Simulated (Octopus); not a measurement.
# ZnO (F-43m, No. 216): conduction levels under hydrostatic strain

ZnO (F-43m, No. 216), cubic lattice constant 4.559 Å. This is not, or not surely, the usual phase at ambient conditions; the cell is a database entry, not relaxed again.

Method: LDA in Octopus 16.4; grid spacing about 0.15 Å, Γ-centred 6×6×6 k-mesh, Fermi-Dirac smearing of 0.01 eV, no spin polarisation; PseudoDojo 0.4 LDA potentials. The cell is scaled uniformly. Energies of the lowest empty band count from each cell's highest valence level among the special points, at Γ; they are Kohn-Sham values at fixed points of the zone, Δ being held at 0.85 of Γ–X, not searched.

```
a (Å)  ln(V/V₀)  Γ (eV)  Δ (eV)  L (eV)
-----  --------  ------  ------  ------
4.353   -0.1381   0.932   5.165   5.987
4.399   -0.1069   0.883   5.156   5.865
4.445   -0.0760   0.834   5.146   5.743
4.490   -0.0453   0.785   5.135   5.622
4.536   -0.0150       ?       ?       ?
4.559    0.0000   0.712   5.115   5.439
4.604    0.0299   0.664   5.099   5.318
```

V₀ is the volume of the database cell.

Q: Fit each column by a quadratic in ln V through the rows shown. Give the volume deformation potentials dE/d ln V at the withheld row, and predict that row.

A: Fits: Γ: 0.712 −1.61 x −0.1 x²; Δ: 5.114 −0.48 x −0.8 x²; L: 5.440 −4.05 x −0.6 x², with x = ln(V/V₀). At x = -0.0150 the slopes are −1.6 eV (Γ), −0.5 eV (Δ), −4.0 eV (L). Predicted against computed: 0.736 against 0.736 eV, 5.121 against 5.122 eV, 5.500 against 5.500 eV.

The lowest of these levels is that at Γ in all rows.
